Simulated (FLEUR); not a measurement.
Worked example: self-consistent single point of NiSi₂ (I4mm, 3 atoms in the cell) in FLEUR.

Method: PBE, all-electron FLAPW (FLEUR), scalar-relativistic valence in FLEUR.

```xyz
3
Lattice="0.0000 2.6969 2.6969 2.6969 0.0000 2.6969 2.6969 2.6969 0.0000" Properties=species:S:1:pos:R:3 pbc="T T T"
Si     1.3484     1.3484     1.3484
Si     4.0453     4.0453     4.0453
Ni     0.0000     0.0000     0.0500
```

Reference input (self-consistent single point, DFT, PBE, all-electron FLAPW (FLEUR), scalar-relativistic valence): Kmax = 4.1 1/bohr; GmaxXC = 14.3 1/bohr; xcFunctional = pbe; jspins = 1; l_soc = F; mode = hist; fermiSmearingEnergy = 0.00367493 Htr; mesh (inpgen div1-3) = 5 5 5; inpgen gamma flag = false; Gmax = 14.3 1/bohr; numbands = 0; maxIterBroyd = 25. This run's input differs from it in these lines:

```diff
@@ -15,3 +15,3 @@
 &comp jspins=1 /
-&kpt div1=5 div2=5 div3=5 /
+&kpt div1=8 div2=8 div3=8 gamma=t /
 &end /
@@ -35,3 +35,3 @@
    <cell>
-      <bzIntegration valenceElectrons="24.0" mode="hist" fermiSmearingEnergy="0.00367493">
+      <bzIntegration valenceElectrons="24.0" mode="hist" fermiSmearingEnergy="0.00036749">
          <kPointListSelection listName="default-1"/>
```

Output (repeated stretches shortened):

```
 Iteration:     1   Distance:      14.49223818 me/bohr^3
 Iteration:     2   Distance:      10.24657222 me/bohr^3
 Iteration:     3   Distance:       8.34271973 me/bohr^3
 Iteration:     4   Distance:       6.68917795 me/bohr^3
 Iteration:     5   Distance:       4.52971493 me/bohr^3
   [... 11 lines left out ...]
 Iteration:    17   Distance:       0.00031186 me/bohr^3
 Iteration:    18   Distance:       0.00033720 me/bohr^3
 Iteration:    19   Distance:       0.00004505 me/bohr^3
 Iteration:    20   Distance:       0.00000320 me/bohr^3
 Reset of history
 Run finished successfully
 Stop message:
   Structural relaxation: new displacements generated

[file out, last iteration]
             iter=     21
[...]
          total density-effective poten   -3.3113301951E+03
          total charge density-energy d   -1.0546658627E+02
 Updated energy parameters for spin:           1
[...]
 fermi energy and band-weighting factors:
    0.572883    0.572883    0.573013

[...]
FERMIE:
          first approx. to ef    (T=0)  :   0.393766 htr   (energy of the highest occ. eigenvalue)
          number of occ. states  (T=0)  :        710
          first approx. to seigv (T=0)  :  -8.108948 htr
          sum of weights of occ. states :  12.017578
          sum of semicore charge        :   0.000000 e
FERHIS:  Fermi-Energy by histogram:
          bandgap                     :   0.004017 htr
   [... lines left out ...]
          charge neutrality (T=0)     :   0.035156    (zero if the highest occ. eigenvalue is "entirely" occupied)
     EF_NEWTON:  Adjust Fermi-Energy by Newton-Method.
 Direct bandgap for spin            1 :    3.2941894033587715E-002  Htr
 ---->    free energy=                     -2100.9393598437 htr
   [... lines left out ...]
      extrapolation for T->0
 ---->    total electron energy=           -2100.9393428340 htr
 ***** TOTAL FORCES ON ATOMS *****
 TOTAL FORCE FOR ATOM TYPE=  1  X=  2.548   Y=  2.548   Z=  2.548
                       FX_TOT= 0.000000 FY_TOT= 0.000000 FZ_TOT= 0.005342
 TOTAL FORCE FOR ATOM TYPE=  2  X=  0.000   Y=  0.000   Z=  0.094
                       FX_TOT= 0.000000 FY_TOT= 0.000000 FZ_TOT=-0.010521
```

The run converged in 20 iterations. FLEUR gives forces in its relaxation mode, with a further iteration, so its stop message speaks of a relaxation. Against the reference run the free energy drops by 7.6 meV/atom and the largest force hardly changes (0.546 to 0.541 eV/Å).

The starting cell has typed, rounded lattice constants, without a prior relaxation at this level. Its lattice was rescaled by up to half a per cent. One atom was moved a little off its site on purpose. Spin polarisation is off. Values depend on the basis (sphere radii, cutoffs, local orbitals), which need not be converged. The log's line on a gap gives a spacing of levels on this mesh, which the program prints for metals too.

Cost on one core of a shared machine: roughly 2 min.
